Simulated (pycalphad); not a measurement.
CALPHAD calculation (pycalphad, COST 507 light-alloy database (1999)), 1 atm. These are 1990s assessments: newer ones move some temperatures and phases. Phase fractions are per mole of atoms. Diffusion is slow at the low end, where real alloys seldom reach equilibrium.

Question: Give the equilibrium state of Ti-3.08Fe (at.%) at 850 K.

Answer: HCP_A3, fraction 0.753, with 0.06 Fe at.%; BCC_A2, fraction 0.247, with 12.3 Fe at.%.

Question: Give the equilibrium state of Ti-3.08Fe (at.%) at 650 K.

Answer: HCP_A3, fraction 0.938, with <0.01 Fe at.%; FETI, fraction 0.062, with 50.0 Fe at.%.

Database names, with the compositions (at.%) that they take in these runs: FETI: Ti 50 Fe 50. BCC_A2 is bcc; HCP_A3 is hcp.
